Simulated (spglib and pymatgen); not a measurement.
Space group P6₃/mmc (No. 194); a = b = 6.2258 Å, c = 4.4795 Å, α = β = 90.00°, γ = 120.00°

```csv
atom,site,symmetry,x,y,z
Ho,2d,-6m2,0.6667,0.3333,0.2500
Ga,6h,mm2,0.1460,0.2920,0.2500
```

List the strongest reflections for neutron radiation (λ = 1.5401 Å).

Simulated powder pattern, neutron, λ = 1.5401 Å (kinematic, ideal powder, no thermal factors, coherent scattering alone; the 30 strongest lines at most, above 1 %, up to 2θ = 90°):

```json
[
 {"2θ (°)": "16.42", "d (Å)": "5.392", "I/Imax (%)": "3.7", "hkl": "(1 0 -1 0)"},
 {"2θ (°)": "25.83", "d (Å)": "3.445", "I/Imax (%)": "2.0", "hkl": "(1 0 -1 1)"},
 {"2θ (°)": "33.19", "d (Å)": "2.696", "I/Imax (%)": "22", "hkl": "(2 0 -2 0)"},
 {"2θ (°)": "38.95", "d (Å)": "2.310", "I/Imax (%)": "100", "hkl": "(2 0 -2 1)"},
 {"2θ (°)": "40.22", "d (Å)": "2.240", "I/Imax (%)": "23", "hkl": "(0002)"},
 {"2θ (°)": "43.71", "d (Å)": "2.068", "I/Imax (%)": "1.2", "hkl": "(1 0 -1 2)"},
 {"2θ (°)": "44.40", "d (Å)": "2.038", "I/Imax (%)": "6.0", "hkl": "(2 1 -3 0)"},
 {"2θ (°)": "49.06", "d (Å)": "1.855", "I/Imax (%)": "1.3", "hkl": "(2 1 -3 1)"},
 {"2θ (°)": "53.10", "d (Å)": "1.723", "I/Imax (%)": "19", "hkl": "(2 0 -2 2)"},
 {"2θ (°)": "54.99", "d (Å)": "1.668", "I/Imax (%)": "10", "hkl": "(3 0 -3 1)"},
 {"2θ (°)": "59.31", "d (Å)": "1.556", "I/Imax (%)": "27", "hkl": "(2 2 -4 0)"},
 {"2θ (°)": "61.44", "d (Å)": "1.507", "I/Imax (%)": "7.0", "hkl": "(2 1 -3 2)"},
 {"2θ (°)": "65.76", "d (Å)": "1.418", "I/Imax (%)": "4.6", "hkl": "(3 1 -4 1)"},
 {"2θ (°)": "69.68", "d (Å)": "1.348", "I/Imax (%)": "5.4", "hkl": "(4 0 -4 0)"},
 {"2θ (°)": "72.25", "d (Å)": "1.306", "I/Imax (%)": "37", "hkl": "(2 0 -2 3)"},
 {"2θ (°)": "73.25", "d (Å)": "1.291", "I/Imax (%)": "26", "hkl": "(4 0 -4 1)"},
 {"2θ (°)": "74.10", "d (Å)": "1.278", "I/Imax (%)": "39", "hkl": "(2 2 -4 2)"},
 {"2θ (°)": "77.00", "d (Å)": "1.237", "I/Imax (%)": "7.1", "hkl": "(3 2 -5 0)"},
 {"2θ (°)": "80.46", "d (Å)": "1.192", "I/Imax (%)": "4.5", "hkl": "(3 2 -5 1)"},
 {"2θ (°)": "83.64", "d (Å)": "1.155", "I/Imax (%)": "8.8", "hkl": "(4 0 -4 2)"},
 {"2θ (°)": "84.21", "d (Å)": "1.148", "I/Imax (%)": "5.8", "hkl": "(3 0 -3 3)"},
 {"2θ (°)": "85.17", "d (Å)": "1.138", "I/Imax (%)": "8.4", "hkl": "(4 1 -5 1)"},
 {"2θ (°)": "86.88", "d (Å)": "1.120", "I/Imax (%)": "7.5", "hkl": "(0004)"}
]
```

Coordinates from mp-982557 of the Materials Project (computed, not measured). By spglib and pymatgen, symprec 0.01 Å.
